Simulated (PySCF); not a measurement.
PySCF 2.14.0, HF/def2-svp: La(OH)2(mal) ([OH][La]1([OH])[O]C=CC=[O]->1), 13 atoms. The geometry is a generated start, not checked to be a minimum at this level.

| Property | Value |
|---|---|
| task | energy |
| method | hf |
| basis | def2-svp |
| mol.max_memory | 7000 MB |
| mf.init_guess | minao (default) |
| mf.DIIS | CDIIS (default) |
| mf.diis_space | 8 (default) |
| mf.conv_tol | 1e-09 (default) |
| effective core potentials | those of the basis set, past Kr |
| basis functions (reference run) | 155 |

```xyz
13

La     0.4633    -0.8690     0.9274
O      2.4310    -0.9768     1.4981
H      2.7181    -1.2613     2.3743
O     -0.4170    -2.2461     2.1573
H      0.0674    -2.9303     2.6393
C     -0.8206     1.3507    -1.5471
C     -0.7056     1.8315    -0.2397
O     -0.3212     1.2066     0.7837
O     -0.0571    -0.8925    -1.2437
C     -0.5069     0.0493    -1.9487
H     -1.1840     2.0319    -2.3012
H     -0.9844     2.8889    -0.0861
H     -0.6829    -0.1829    -3.0135
```

The reference run uses exact four-centre integrals. Each setting ran once; only counts and results are compared.

Settings tried, all else as in the reference:
- density fitting, auxbasis = autoaux
- density fitting of J alone, exact K
- COSX exchange (sgx_fit, pjs) with fitted J, mf.with_df.grids_level_i = 1, mf.with_df.grids_level_f = 2 (default)
- density fitting
- density fitting, auxbasis = def2-universal-jfit
- COSX exchange (sgx_fit, pjs) with fitted J, mf.with_df.grids_level_i = 1, mf.with_df.grids_level_f = 1
- COSX exchange (sgx_fit, pjs) with fitted J, mf.with_df.grids_level_i = 1, mf.with_df.grids_level_f = 3

Problem. Sort the settings: which keep to the reference within 1.0 meV/atom in energy, and which don't?

Solution. Within it: COSX exchange (sgx_fit, pjs) with fitted J, mf.with_df.grids_level_i = 1, mf.with_df.grids_level_f = 2 (default); COSX exchange (sgx_fit, pjs) with fitted J, mf.with_df.grids_level_i = 1, mf.with_df.grids_level_f = 3; density fitting of J alone, exact K; density fitting. At the edge (between 0.75 and 1.33 times the tolerance): density fitting, auxbasis = autoaux. Outside: COSX exchange (sgx_fit, pjs) with fitted J, mf.with_df.grids_level_i = 1, mf.with_df.grids_level_f = 1; density fitting, auxbasis = def2-universal-jfit.

| setting | energy against the reference |
|---|---|
| COSX exchange (sgx_fit, pjs) with fitted J, mf.with_df.grids_level_i = 1, mf.with_df.grids_level_f = 2 (default) | +0.12 meV/atom |
| COSX exchange (sgx_fit, pjs) with fitted J, mf.with_df.grids_level_i = 1, mf.with_df.grids_level_f = 3 | −0.22 meV/atom |
| density fitting of J alone, exact K | −0.23 meV/atom |
| density fitting | +0.67 meV/atom |
| density fitting, auxbasis = autoaux | +0.84 meV/atom |
| COSX exchange (sgx_fit, pjs) with fitted J, mf.with_df.grids_level_i = 1, mf.with_df.grids_level_f = 1 | −3.3 meV/atom |
| density fitting, auxbasis = def2-universal-jfit | +22 meV/atom |

Total energies are compared; such shifts often cancel in part in energy differences. sgx_fit (COSX, pjs=True) fits J as well, so its difference is the sum of the grid's shift in exchange and the fit's in Coulomb. def2-universal-jfit is made for Coulomb alone and misses functions that exchange needs. No test of the SCF solution's stability was run. Also tried and not ranked: density fitting, auxbasis = def2-universal-jkfit (same energy as a listed run); COSX exchange (sgx_fit, pjs) with fitted J, mf.with_df.grids_level_i = 1, mf.with_df.grids_level_f = 4 (cut by our time limit). The tolerance is a choice made for this comparison.
